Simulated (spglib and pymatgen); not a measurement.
Space group P6₃/mmc (No. 194); a = b = 7.485 Å, c = 5.840 Å, α = β = 90.00°, γ = 120.00°

```json
[
 {"atom": "La", "site": "2d", "symmetry": "-6m2", "x": "0.6667", "y": "0.3333", "z": "0.2500"},
 {"atom": "Sm", "site": "6h", "symmetry": "mm2", "x": "0.1657", "y": "0.3314", "z": "0.2500"}
]
```

**Question.** List all atoms of the conventional cell.

**Answer.** 8 atoms, in fractional coordinates:

| atom | x | y | z |
|---|---|---|---|
| La | 0.3333 | 0.6667 | 0.7500 |
| La | 0.6667 | 0.3333 | 0.2500 |
| Sm | 0.1657 | 0.3314 | 0.2500 |
| Sm | 0.1657 | 0.8343 | 0.2500 |
| Sm | 0.3314 | 0.1657 | 0.7500 |
| Sm | 0.6686 | 0.8343 | 0.2500 |
| Sm | 0.8343 | 0.1657 | 0.7500 |
| Sm | 0.8343 | 0.6686 | 0.7500 |

Coordinates from mp-1185166 of the Materials Project (computed, not measured). (spglib and pymatgen; tolerance 0.01 Å.)
